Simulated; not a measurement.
# Decaying states in the gap of LaTeF

A new crystal, LaTeF: structure, gap and complex bands. It is built by putting Te for S in the LaSF structure of space group P4/nmm, with the volume rescaled by atomic radii. The parent structure comes from the Materials Project.

Calculated with an electronic-structure code; LDA DFT, plane waves, PAW files, in the first sound run; inputs show where later runs differ.

Report form: the programs' logs are mostly left out.

The structure was built from a prototype and need not be the compound's stable phase.

### Step 1. The starting structure

It takes space group P4/nmm (No. 129, tetragonal). Conventional cell: a = 4.239 Å, b = 4.239 Å, c = 7.290 Å, α = 90.00°, β = 90.00°, γ = 90.00°. Nearest to La lie 4 F at 2.70 Å and 5 Te at 3.07 to 3.12 Å. Nearest to Te lie 5 La at 3.07 to 3.12 Å. Nearest to F lie 4 La at 2.70 Å. It derives from LaSF. Te for S in the LaSF structure of space group P4/nmm. Farther neighbours and most contacts between anions are not listed.

### Step 2. Cell and atoms at rest

The substituted atoms don't fit the parent's cell, so cell and atoms relax together. A small smearing keeps the run stable in case the gap closes on the way.

input.yaml

```yaml
crystal:
  lattice:
    - [4.2388072666, 0.0, 0.0]
    - [0.0, 4.2388072666, 0.0]
    - [0.0, 0.0, 7.2897753048]
  atoms:
    - { symbol: La, position: [0.0, 0.5, 0.76997462] }
    - { symbol: La, position: [0.5, 0.0, 0.23002538] }
    - { symbol: Te, position: [0.5, 0.0, 0.65128023] }
    - { symbol: Te, position: [0.0, 0.5, 0.34871977] }
    - { symbol: F, position: [0.5, 0.5, 0.0] }
    - { symbol: F, position: [0.0, 0.0, 0.0] }
kpoints:
  mp_grid: { grid: [6, 6, 4] }
scf:
  occupations: { method: gaussian, width: 0.03 }
hamiltonian:
  xc: lda
output:
  forces: true
  stress: true
relax:
  f_tol: 0.02
  max_steps: 60
  cell: {}
```

Run with:

```sh
$ dft run input.yaml --threads 2 --pin off --max-ram 4096MiB --backend cpu --events-out ev --progress --plain --runs-dir out
```

Run time: 46 s. Hardware: 2 threads of Intel Xeon Platinum 8259CL at 2.50GHz (Skylake/Cascade Lake), shared host; peak memory 0.56 GiB.

Relaxation path:

| step | energy less that of the first step (eV) | largest force component (eV/Å) | pressure (GPa) | volume (Å³) |
| --- | --- | --- | --- | --- |
| 1 | 0.0000 | 2.5934 | 2.19 | 130.98 |
| 2 | -0.6327 | 0.6404 | -0.37 | 132.90 |
| 3 | -0.6773 | 0.2548 | 0.54 | 131.29 |
| 4 | -0.6884 | 0.0476 | 0.02 | 132.16 |
| 5 | -0.6885 | 0.0125 | -0.02 | 132.30 |
| 6 | -0.6887 | 0.0002 | 0.00 | 132.24 |
| 7* | -0.6911 | 0.0003 | 0.03 | 132.24 |
| 8 | -0.6910 | 0.0032 | 0.00 | 132.29 |
| 9* | -0.6911 | 0.0031 | 0.00 | 132.29 |

Relaxation steps marked * repeat the geometry before them on a plane-wave basis chosen anew for their cell, so energy and pressure can jump there.

The run keeps the 16 symmetry operations that it works with, so distortions that break them were not tested.

| conventional cell, symmetrised | before | after | change |
| --- | --- | --- | --- |
| a (Å) | 4.239 | 4.230 | -0.2 % |
| b (Å) | 4.239 | 4.230 | -0.2 % |
| c (Å) | 7.290 | 7.392 | +1.4 % |
| volume (Å³/atom) | 21.83 | 22.05 | +1.0 % |

The atoms that moved most (Å, as changes of fractional coordinates times the final cell):

| atom | dx | dy | dz | length |
| --- | --- | --- | --- | --- |
| La2 | 0.000 | 0.000 | -0.262 | 0.262 |
| La1 | 0.000 | 0.000 | 0.262 | 0.262 |
| Te3 | 0.000 | 0.000 | -0.046 | 0.046 |
| Te4 | 0.000 | 0.000 | 0.046 | 0.046 |

The relaxed structure:

```cif
data_structure
_symmetry_space_group_name_H-M 'P 1'
_symmetry_Int_Tables_number 1
_cell_length_a 4.2303
_cell_length_b 4.2303
_cell_length_c 7.3924
_cell_angle_alpha 90.000
_cell_angle_beta 90.000
_cell_angle_gamma 90.000
_cell_volume 132.29
loop_
_atom_site_label
_atom_site_type_symbol
_atom_site_fract_x
_atom_site_fract_y
_atom_site_fract_z
_atom_site_occupancy
La1 La 0.00000 0.50000 0.80538 1
La2 La 0.50000 0.00000 0.19462 1
Te3 Te 0.50000 0.00000 0.64501 1
Te4 Te 0.00000 0.50000 0.35499 1
F5 F 0.50000 0.50000 0.00000 1
F6 F 0.00000 0.00000 0.00000 1
```

This step gave:

- free energy: -27405.1778 eV
- Fermi energy: 11.72 eV
- pressure: 0.001903 GPa

The largest force component on a free atom ends at 0.0031 eV/Å.

### Step 3. The bulk crystal and its band edges

The energy window and the wavevectors of the next steps follow from the band edges, so these are searched first, off the mesh as well.

input.yaml

```yaml
crystal:
  lattice:
    - [4.2303214829, 0.0, 0.0]
    - [0.0, 4.2303214829, 0.0]
    - [0.0, 0.0, 7.3924026591]
  atoms:
    - { symbol: La, position: [0.0, 0.5, 0.8053834956] }
    - { symbol: La, position: [0.5, 0.0, 0.1946165044] }
    - { symbol: Te, position: [0.5, 0.0, 0.6450117617] }
    - { symbol: Te, position: [0.0, 0.5, 0.3549882383] }
    - { symbol: F, position: [0.5, 0.5, 0.0] }
    - { symbol: F, position: [0.0, 0.0, 0.0] }
kpoints:
  mp_grid: { grid: [6, 6, 4] }
  band_path: { path: [VBM, CBM], npoints: 30 }
scf:
  occupations: { method: fixed }
hamiltonian:
  xc: lda
output:
  eigenvalues: true
  write_potential: true
  write_density: true
  volumetric_format: npy
  elf: true
```

Elapsed: 12 s, on 2 threads; peak memory 0.53 GiB; 24 s of CPU time.

Numbers from this step:

```yaml
fermi_energy: 11.50 eV
gap_on_the_k_mesh: 0.4538 eV
gap_on_path: 0.4538 eV, by band count; negative where bands overlap
direct_gap_on_path: 0.4538 eV
edge_places_on_path: 0, 0 1/A along the path
```

Levels at VBM (eV): -7.13, -7.13, -7.03, -6.73, -6.26, -6.26, -3.11, -1.81, -1.81, -0.39, 0.00, 0.00, 0.45, 1.43, 1.79, 1.85, 1.93, 1.93, 2.02.

Electrostatic potential energy in the ac plane at fractional y = 0.000, with atoms of La and Te and F within 0.2 Å of it. With pseudopotentials it is smooth inside the atoms' cores, unlike the true potential.

Ten even steps from '_' (-35 eV) to '@' (18 eV), each cell a mean:
```
__..**@@@@%%%%%%%%%%@@%%==..
--++%%@@@@@@@@@@@@@@@@@@##==
%%@@@@@@@@@@@@@@@@@@@@@@@@@@
@@@@@@@@@@@@%%%%%%@@@@@@@@@@
@@@@@@@@%%%%######%%%%@@@@@@
@@@@@@%%##**++++++**%%%%@@@@
@@@@@@%%****%%@@%%++**%%@@@@
@@@@%%##++%%@@@@@@##**%%@@@@
@@@@%%##++@@@@@@@@##++%%@@@@
@@@@@@%%++##@@@@@@++**%%@@@@
@@@@@@%%##++**##++++##%%@@@@
@@@@@@@@%%##******%%%%@@@@@@
@@@@@@@@@@%%%%%%%%%%@@@@@@@@
@@@@@@@@@@%%%%%%%%%%@@@@@@@@
@@@@@@@@%%%%%%%%%%%%%%@@@@@@
@@@@@@%%##****++**##%%%%@@@@
@@@@%%##**--::..::++##%%%%@@
@@@@%%##==________..++##%%@@
@@%%%%**::__--++..__==##%%@@
@@%%%%**::__--++..__==##%%@@
@@%%%%##==________..++##%%%%
**##%%##**--....::==##%%%%##
__::##%%##****++**##%%%%++..
____++%%%%%%######%%%%%%--__
```
Columns run along a (4.2 Å; values clipped at the 3rd and 97th percentile), rows up along c (7.4 Å). Atoms in or near the plane, at fractional coordinates: La at (0.50, 0.19), Te at (0.50, 0.65), F at (0.00, 0.00).

Valence density in the ac plane at fractional y = 0.000, with atoms of La and Te and F within 0.2 Å of it. It is the smooth field of the valence electrons, not physical close to the nuclei.

Ten steps, logarithmic in the rise over the least value, from '0' (0 e/Å³) to '9' (16 e/Å³), each cell a mean:
```
87420000001258
65310000000145
22100000000012
10000111110001
00011222221000
00112344432100
00123577643110
00124799863210
00124799963210
00123688753100
00012456532100
00011233321000
00001122210000
00000111100000
00000111100000
00001233221000
00012444432100
00023555543100
00124554553100
00124554553200
21123555543112
44222444432234
87421233221257
98521011101368
```
Columns run along a (4.2 Å), rows up along c (7.4 Å). Atoms in or near the plane, at fractional coordinates: La at (0.50, 0.19), Te at (0.50, 0.65), F at (0.00, 0.00).

ELF in the ac plane at fractional y = 0.000, with atoms of La and Te and F within 0.2 Å of it. It is the smooth field of the valence electrons, not physical close to the nuclei.

Values, 24 rows by 14 columns, each cell a mean:
```
0.66 0.76 0.74 0.41 0.09 0.04 0.04 0.05 0.04 0.04 0.17 0.56 0.78 0.73
0.79 0.77 0.58 0.24 0.06 0.07 0.10 0.11 0.09 0.06 0.10 0.36 0.68 0.78
0.57 0.46 0.22 0.09 0.11 0.26 0.39 0.42 0.35 0.19 0.09 0.11 0.31 0.51
0.17 0.12 0.09 0.16 0.35 0.55 0.62 0.63 0.61 0.49 0.28 0.11 0.09 0.14
0.05 0.08 0.22 0.46 0.64 0.65 0.61 0.59 0.62 0.66 0.59 0.37 0.15 0.07
0.09 0.20 0.48 0.67 0.65 0.54 0.47 0.45 0.49 0.58 0.67 0.63 0.36 0.15
0.15 0.33 0.64 0.69 0.56 0.39 0.22 0.16 0.27 0.47 0.62 0.71 0.53 0.25
0.17 0.36 0.66 0.65 0.50 0.22 0.04 0.03 0.07 0.35 0.56 0.69 0.57 0.27
0.14 0.32 0.63 0.62 0.48 0.19 0.02 0.06 0.05 0.32 0.54 0.66 0.53 0.24
0.09 0.22 0.53 0.61 0.52 0.33 0.13 0.08 0.19 0.43 0.56 0.62 0.41 0.16
0.05 0.13 0.38 0.59 0.58 0.51 0.41 0.37 0.44 0.54 0.60 0.54 0.27 0.09
0.04 0.06 0.19 0.44 0.63 0.66 0.64 0.64 0.65 0.66 0.58 0.35 0.12 0.05
0.04 0.05 0.10 0.25 0.49 0.67 0.73 0.74 0.72 0.62 0.40 0.18 0.07 0.04
0.07 0.06 0.06 0.09 0.17 0.30 0.39 0.41 0.36 0.25 0.14 0.07 0.06 0.06
0.10 0.09 0.06 0.05 0.07 0.15 0.24 0.27 0.21 0.11 0.06 0.05 0.07 0.09
0.14 0.11 0.06 0.06 0.17 0.43 0.64 0.70 0.58 0.32 0.11 0.05 0.08 0.12
0.14 0.10 0.07 0.16 0.48 0.75 0.83 0.84 0.81 0.68 0.35 0.10 0.08 0.12
0.10 0.07 0.09 0.36 0.74 0.78 0.62 0.53 0.69 0.81 0.63 0.22 0.07 0.08
0.06 0.05 0.10 0.48 0.81 0.67 0.21 0.07 0.36 0.79 0.74 0.31 0.06 0.05
0.08 0.06 0.09 0.47 0.82 0.68 0.20 0.05 0.36 0.80 0.74 0.28 0.06 0.07
0.43 0.31 0.12 0.29 0.75 0.82 0.63 0.51 0.71 0.84 0.61 0.16 0.18 0.36
0.76 0.69 0.37 0.17 0.49 0.81 0.84 0.83 0.84 0.74 0.33 0.17 0.52 0.73
0.72 0.79 0.69 0.27 0.15 0.47 0.67 0.71 0.63 0.33 0.14 0.42 0.77 0.77
0.50 0.72 0.77 0.42 0.09 0.12 0.24 0.29 0.21 0.08 0.16 0.58 0.79 0.65
```
Columns run along a (4.2 Å), rows up along c (7.4 Å). Atoms in or near the plane, at fractional coordinates: La at (0.50, 0.19), Te at (0.50, 0.65), F at (0.00, 0.00).

The searched edges give 0.454 eV, as on the mesh.

### Step 4. Complex bands, plane (001), k-mesh 6×6×4

This step: LDA DFT, plane waves, PAW files; complex bands by layer matching along the plane's normal.

The same crystal is laid in a cell whose first two vectors span the (001) plane (indices of the standard conventional cell, whose axes can be ordered otherwise than in the bulk input). At fixed energy and wavevector in the plane the solver finds all kz, real and complex. A few wavevectors are listed, (0, 0) and (0.5, 0) in units of the plane's reciprocal vectors; the slowest state needn't be among them.

input.yaml

```yaml
crystal:
  lattice:
    - [4.230321483, 0.0, 0.0]
    - [0.0, 4.230321483, 0.0]
    - [0.0, 0.0, 7.392402659]
  atoms:
    - { symbol: La, position: [0.0, 0.5, 0.8053834956] }
    - { symbol: La, position: [0.5, 0.0, 0.1946165044] }
    - { symbol: Te, position: [0.5, 0.0, 0.6450117617] }
    - { symbol: Te, position: [0.0, 0.5, 0.3549882383] }
    - { symbol: F, position: [0.5, 0.5, 0.0] }
    - { symbol: F, position: [0.0, 0.0, 0.0] }
kpoints:
  mp_grid: { grid: [6, 6, 4] }
scf:
  occupations: { method: fixed }
hamiltonian:
  xc: lda
output:
  eigenvalues: true
  transmission:
    leads: [[0, 0]]
    kpoints: [[0.0, 0.0], [0.5, 0.0]]
    e_range: [-1.0, 1.45]
    de: 0.05
```

Run time: 15 s. Hardware: 2 threads; peak memory 0.67 GiB.

This step gave:

```yaml
level_to_which_the_leads_are_filled: 0.2269 eV from the Fermi level
decay_constant_at_the_filling_level_zone_centre: 0.1878 Å⁻¹
decay_constant_at_the_filling_level_slowest_listed_point: 0.1877 Å⁻¹
```

K parallel (0, 0); values up to 1.5 1/Å, a degenerate pair printed once or twice; energies at which all values exceed this have no row. Im kz of the slowest decaying states against energy, zero at the highest filled level on the SCF mesh:

| energy (eV) | decay 1 (Å⁻¹) | decay 2 (Å⁻¹) | decay 3 (Å⁻¹) | decay 4 (Å⁻¹) |
| --- | --- | --- | --- | --- |
| -1.000 | 0.387 | 0.391 | 0.594 | 0.878 |
| -0.800 | 0.379 | 0.385 | 0.558 | 0.868 |
| -0.600 | 0.362 | 0.370 | 0.519 | 0.856 |
| -0.400 | 0.315 | 0.360 | 0.474 | 0.843 |
| -0.200 | 0.113 | 0.205 | 0.349 | 0.421 |
| 0.000 | 0.00707 | 0.154 | 0.335 | 0.357 |
| 0.200 | 0.182 | 0.273 | 0.306 | 0.320 |
| 0.400 | 0.129 | 0.203 | 0.301 | 0.391 |
| 0.600 | 0.224 | 0.275 | 0.446 | 0.745 |
| 0.800 | 0.244 | 0.487 | 0.712 | 0.998 |
| 1.000 | 0.235 | 0.523 | 0.668 | 0.979 |
| 1.200 | 0.222 | 0.583 | 0.958 | 1.11 |
| 1.400 | 0.203 | 0.559 | 0.935 | 1.30 |

K parallel (0, 0). Re kz of states that move upwards against energy, zero at the highest filled level on the SCF mesh:

| energy (eV) | channel 1 (Å⁻¹) | channel 2 (Å⁻¹) |
| --- | --- | --- |
| -1.000 | -0.266 | - |
| -0.950 | -0.249 | - |
| -0.850 | -0.216 | - |
| -0.800 | -0.200 | - |
| -0.750 | -0.184 | - |
| -0.650 | -0.152 | - |
| -0.600 | -0.134 | - |
| -0.550 | -0.116 | - |
| -0.450 | -0.0697 | - |
| -0.400 | -0.0310 | - |
| -0.350 | - | - |
| -0.250 | - | - |
| -0.200 | - | - |
| -0.150 | - | - |
| -0.050 | -0.198 | -0.198 |
| 0.000 | - | - |
| 0.050 | - | - |
| 0.150 | - | - |
| 0.200 | - | - |
| 0.250 | - | - |
| 0.300 | - | - |
| 0.400 | - | - |
| 0.450 | - | - |
| 0.500 | 0.121 | - |
| 0.600 | 0.219 | - |
| 0.650 | 0.255 | - |
| 0.700 | 0.289 | - |
| 0.800 | 0.350 | - |
| 0.850 | 0.381 | - |
| 0.900 | - | - |
| 1.000 | -0.405 | - |
| 1.050 | -0.371 | - |
| 1.100 | -0.341 | - |
| 1.200 | -0.279 | - |
| 1.250 | -0.245 | - |
| 1.300 | -0.206 | - |
| 1.400 | -0.0948 | - |
| 1.450 | - | - |

K parallel (0.5, 0); values up to 1.5 1/Å, a degenerate pair printed once or twice; energies at which all values exceed this have no row. Table of Im kz of the slowest decaying states by energy, zero at the highest filled level on the SCF mesh:

| energy (eV) | decay 1 (Å⁻¹) | decay 2 (Å⁻¹) | decay 3 (Å⁻¹) | decay 4 (Å⁻¹) |
| --- | --- | --- | --- | --- |
| -1.000 | 0.349 | 0.522 | 1.40 | - |
| -0.800 | 0.393 | 0.548 | 1.36 | - |
| -0.600 | 0.414 | 0.567 | 1.32 | - |
| -0.400 | 0.413 | 0.413 | 0.437 | 0.437 |
| -0.200 | 0.385 | 0.476 | 0.590 | 1.25 |
| 0.000 | 0.370 | 0.493 | 0.595 | 1.21 |
| 0.200 | 0.357 | 0.503 | 0.598 | 1.18 |
| 0.400 | 0.343 | 0.508 | 0.598 | 1.14 |
| 0.600 | 0.327 | 0.510 | 0.596 | 1.10 |
| 0.800 | 0.309 | 0.509 | 0.590 | 1.06 |
| 1.000 | 0.286 | 0.507 | 0.580 | 1.01 |
| 1.200 | 0.256 | 0.506 | 0.564 | 0.950 |
| 1.400 | 0.211 | 0.511 | 0.540 | 0.869 |

At the listed wavevectors the last open channel is at -0.05 eV and the next at +0.50 eV on the grid. At +0.25 eV, the grid energy nearest the filling level (the middle of the gap on the SCF mesh), the slowest state at the listed wavevectors decays with κ = 0.188 Å⁻¹, its amplitude falling by e over 5.3 Å. Through 1 nm of this crystal that state's transmission falls by exp(−2 × 0.188 Å⁻¹ × 10 Å) = 0.023.

### Step 5. Complex bands, plane (100), k-mesh 6×4×6

The same for the (100) plane, at (0, 0) and (0.5, 0), to see how the decay depends on direction.

input.yaml, the sections that differ from step 4:

```yaml
crystal:
  lattice:
    - [4.230321483, 0.0, 0.0]
    - [0.0, 7.392402659, 0.0]
    - [0.0, 0.0, 4.230321483]
  atoms:
    - { symbol: La, position: [0.5, 0.8053834956, 0.0] }
    - { symbol: La, position: [0.0, 0.1946165044, 0.5] }
    - { symbol: Te, position: [0.0, 0.6450117617, 0.5] }
    - { symbol: Te, position: [0.5, 0.3549882383, 0.0] }
    - { symbol: F, position: [0.5, 0.0, 0.5] }
    - { symbol: F, position: [0.0, 0.0, 0.0] }
kpoints:
  mp_grid: { grid: [6, 4, 6] }
# scf, hamiltonian, output: as in step 4
```

It took 44 s on 2 threads; peak memory 1.1 GiB; 88 s of CPU time.

This step gave:

```yaml
decay_constant_at_the_filling_level_zone_centre: 0.1090 Å⁻¹
decay_constant_at_the_filling_level_slowest_listed_point: 0.109 Å⁻¹
```

K parallel (0, 0); values up to 1.5 1/Å, a degenerate pair printed once or twice; energies at which all values exceed this have no row. The Im kz of the slowest decaying states by energy, zero at the highest filled level on the SCF mesh:

| energy (eV) | decay 1 (Å⁻¹) | decay 2 (Å⁻¹) | decay 3 (Å⁻¹) | decay 4 (Å⁻¹) |
| --- | --- | --- | --- | --- |
| -1.000 | 0.172 | 0.561 | 0.587 | 0.647 |
| -0.800 | 0.170 | 0.540 | 0.635 | 0.637 |
| -0.600 | 0.154 | 0.513 | 0.622 | 0.645 |
| -0.400 | 0.0598 | 0.473 | 0.607 | 0.622 |
| -0.200 | 0.253 | 0.373 | 0.589 | 0.591 |
| 0.000 | 0.00315 | 0.0038 | 0.197 | 0.443 |
| 0.200 | 0.0986 | 0.134 | 0.141 | 0.506 |
| 0.400 | 0.0656 | 0.133 | 0.180 | 0.495 |
| 0.600 | 0.154 | 0.208 | 0.491 | 0.505 |
| 0.800 | 0.166 | 0.227 | 0.475 | 0.489 |
| 1.000 | 0.168 | 0.239 | 0.439 | 0.488 |
| 1.200 | 0.152 | 0.246 | 0.393 | 0.444 |
| 1.400 | 0.0674 | 0.249 | 0.328 | 0.396 |

K parallel (0, 0). Table of Re kz of states that move upwards by energy, zero at the highest filled level on the SCF mesh:

| energy (eV) | channel 1 (Å⁻¹) | channel 2 (Å⁻¹) | channel 3 (Å⁻¹) | channel 4 (Å⁻¹) |
| --- | --- | --- | --- | --- |
| -1.000 | -0.684 | -0.421 | -0.281 | - |
| -0.900 | -0.644 | -0.387 | -0.261 | - |
| -0.750 | -0.580 | -0.338 | -0.231 | - |
| -0.650 | -0.531 | -0.306 | -0.211 | - |
| -0.500 | -0.436 | -0.257 | -0.180 | - |
| -0.400 | -0.338 | -0.224 | -0.158 | - |
| -0.250 | -0.170 | -0.121 | - | - |
| -0.150 | -0.128 | -0.0918 | - | - |
| 0.000 | - | - | - | - |
| 0.100 | - | - | - | - |
| 0.200 | - | - | - | - |
| 0.350 | - | - | - | - |
| 0.450 | - | - | - | - |
| 0.600 | 0.112 | - | - | - |
| 0.700 | 0.148 | - | - | - |
| 0.850 | 0.194 | - | - | - |
| 0.950 | 0.222 | - | - | - |
| 1.100 | 0.265 | - | - | - |
| 1.200 | 0.295 | - | - | - |
| 1.350 | 0.347 | - | - | - |
| 1.450 | 0.0662 | 0.392 | - | - |

K parallel (0.5, 0); values up to 1.5 1/Å, a degenerate pair printed once or twice; energies at which all values exceed this have no row. Table of Im kz of the slowest decaying states by energy, zero at the highest filled level on the SCF mesh:

| energy (eV) | decay 1 (Å⁻¹) | decay 2 (Å⁻¹) | decay 3 (Å⁻¹) | decay 4 (Å⁻¹) |
| --- | --- | --- | --- | --- |
| -1.000 | 0.224 | 0.364 | 1.02 | 1.14 |
| -0.900 | 0.254 | 0.386 | 1.02 | 1.13 |
| -0.800 | 0.275 | 0.403 | 1.02 | 1.11 |
| -0.700 | 0.292 | 0.416 | 1.02 | 1.09 |
| -0.600 | 0.306 | 0.428 | 1.02 | 1.07 |
| -0.500 | 0.317 | 0.437 | 1.01 | 1.05 |
| -0.400 | 0.327 | 0.445 | 1.01 | 1.03 |
| -0.300 | 0.335 | 0.451 | 1.01 | 1.01 |
| -0.200 | 0.342 | 0.457 | 0.992 | 1.01 |
| -0.100 | 0.348 | 0.461 | 0.971 | 1.00 |
| 0.000 | 0.353 | 0.465 | 0.949 | 0.998 |
| 0.100 | 0.357 | 0.468 | 0.927 | 0.993 |
| 0.200 | 0.360 | 0.471 | 0.903 | 0.988 |
| 0.250 | 0.362 | 0.472 | 0.891 | 0.985 |
| 0.350 | 0.364 | 0.473 | 0.867 | 0.979 |
| 0.450 | 0.366 | 0.475 | 0.841 | 0.972 |
| 0.550 | 0.367 | 0.475 | 0.814 | 0.958 |
| 0.650 | 0.369 | 0.476 | 0.785 | 0.924 |
| 0.750 | 0.369 | 0.476 | 0.754 | 0.898 |
| 0.850 | 0.370 | 0.476 | 0.720 | 0.873 |
| 0.950 | 0.371 | 0.476 | 0.683 | 0.845 |
| 1.050 | 0.372 | 0.475 | 0.639 | 0.815 |
| 1.150 | 0.376 | 0.475 | 0.587 | 0.781 |
| 1.250 | 0.384 | 0.475 | 0.518 | 0.741 |
| 1.350 | 0.402 | 0.419 | 0.475 | 0.695 |
| 1.450 | 0.315 | 0.414 | 0.476 | 0.640 |

At the listed wavevectors the last open channel is at -0.05 eV and the next at +0.50 eV on the grid. At +0.25 eV, the grid energy nearest the filling level (the middle of the gap on the SCF mesh), the slowest state at the listed wavevectors decays with κ = 0.109 Å⁻¹, its amplitude falling by e over 9.2 Å; the first such run, plane (001), gave 0.188 Å⁻¹.

### Step 6. Band edges at another level, cutoff 500 eV

This step: r2SCAN DFT, plane waves, PAW files.

The edges again with r2SCAN, at the same atoms. Against that run the cutoff is 500 eV against 420.

input.yaml

```yaml
crystal:
  lattice:
    - [4.2303214829, 0.0, 0.0]
    - [0.0, 4.2303214829, 0.0]
    - [0.0, 0.0, 7.3924026591]
  atoms:
    - { symbol: La, position: [0.0, 0.5, 0.8053834956] }
    - { symbol: La, position: [0.5, 0.0, 0.1946165044] }
    - { symbol: Te, position: [0.5, 0.0, 0.6450117617] }
    - { symbol: Te, position: [0.0, 0.5, 0.3549882383] }
    - { symbol: F, position: [0.5, 0.5, 0.0] }
    - { symbol: F, position: [0.0, 0.0, 0.0] }
kpoints:
  mp_grid: { grid: [6, 6, 4] }
  band_path: { path: [VBM, CBM], npoints: 30 }
scf:
  occupations: { method: fixed }
hamiltonian:
  xc: r2scan
output:
  eigenvalues: true
```

Run time: 25 s. Hardware: 2 threads; peak memory 0.72 GiB; 48 s of CPU time.

Numbers from this step:

| Quantity | Value |
| --- | --- |
| free energy | -28150.6577 eV |
| Fermi energy | 11.67 eV |
| gap on the k-mesh | 0.8606 eV |
| gap on path | 0.8606 eV, by band count; negative where bands overlap |
| direct gap on path | 0.8606 eV |

Levels at VBM (eV): -7.39, -7.39, -7.27, -6.93, -6.55, -6.55, -3.19, -1.86, -1.86, -0.36, 0.00, 0.00, 0.86, 1.89, 2.25, 2.40, 2.48, 2.48, 2.53.

The searched edges give 0.861 eV, as on the mesh.

For the gap on the k-mesh, step 3 gave 0.454 eV; this run, with r2SCAN and cutoff 500 eV, gives 0.861 eV.

(Part 1 of 2 ends here.)

[Logs are printed without paths, hosts, clocks, repeated set-up lines and the standing remarks that a program may print on its own settings, such as how far it seeks lower states.]

[Hosts, paths, dates, database ids (printed as entryN), source tags and the programs' standing remarks are cut or masked in the printed files.]

[New means built here by substitution; the compound itself may be known and measured.]
